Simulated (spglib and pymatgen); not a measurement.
# Eu₂Ge₃Au in Fmmm

Space group Fmmm (No. 69); a = 8.5914 Å, b = 8.9076 Å, c = 14.8622 Å, α = 90.00°, β = 90.00°, γ = 90.00°

```csv
atom,site,symmetry,x,y,z
Eu,8h,m2m,0.0000,0.2470,0.0000
Eu,8f,222,0.2500,0.2500,0.2500
Ge,8i,mm2,0.0000,0.0000,0.1647
Ge,16n,.m.,0.2484,0.0000,0.0823
Au,8i,mm2,0.0000,0.0000,0.3334
```

Question: List all atoms of the conventional cell.

Answer: 48 atoms, in fractional coordinates:

```csv
atom,x,y,z
Eu,0.0000,0.2470,0.0000
Eu,0.0000,0.2530,0.5000
Eu,0.0000,0.7470,0.5000
Eu,0.0000,0.7530,0.0000
Eu,0.5000,0.2470,0.5000
Eu,0.5000,0.2530,0.0000
Eu,0.5000,0.7470,0.0000
Eu,0.5000,0.7530,0.5000
Eu,0.2500,0.2500,0.2500
Eu,0.2500,0.2500,0.7500
Eu,0.2500,0.7500,0.2500
Eu,0.2500,0.7500,0.7500
Eu,0.7500,0.2500,0.2500
Eu,0.7500,0.2500,0.7500
Eu,0.7500,0.7500,0.2500
Eu,0.7500,0.7500,0.7500
Ge,0.0000,0.0000,0.1647
Ge,0.0000,0.0000,0.8353
Ge,0.0000,0.5000,0.3353
Ge,0.0000,0.5000,0.6647
Ge,0.5000,0.0000,0.3353
Ge,0.5000,0.0000,0.6647
Ge,0.5000,0.5000,0.1647
Ge,0.5000,0.5000,0.8353
Ge,0.2484,0.0000,0.0823
Ge,0.2484,0.0000,0.9177
Ge,0.2484,0.5000,0.4177
Ge,0.2484,0.5000,0.5823
Ge,0.2516,0.0000,0.4177
Ge,0.2516,0.0000,0.5823
Ge,0.2516,0.5000,0.0823
Ge,0.2516,0.5000,0.9177
Ge,0.7484,0.0000,0.4177
Ge,0.7484,0.0000,0.5823
Ge,0.7484,0.5000,0.0823
Ge,0.7484,0.5000,0.9177
Ge,0.7516,0.0000,0.0823
Ge,0.7516,0.0000,0.9177
Ge,0.7516,0.5000,0.4177
Ge,0.7516,0.5000,0.5823
Au,0.0000,0.0000,0.3333
Au,0.0000,0.0000,0.6667
Au,0.0000,0.5000,0.1667
Au,0.0000,0.5000,0.8333
Au,0.5000,0.0000,0.1667
Au,0.5000,0.0000,0.8333
Au,0.5000,0.5000,0.3333
Au,0.5000,0.5000,0.6667
```

The structure is the DFT-relaxed one (GGA, GGA+U or r2SCAN) of Materials Project entry mp-1102390. (spglib and pymatgen; tolerance 0.01 Å.)
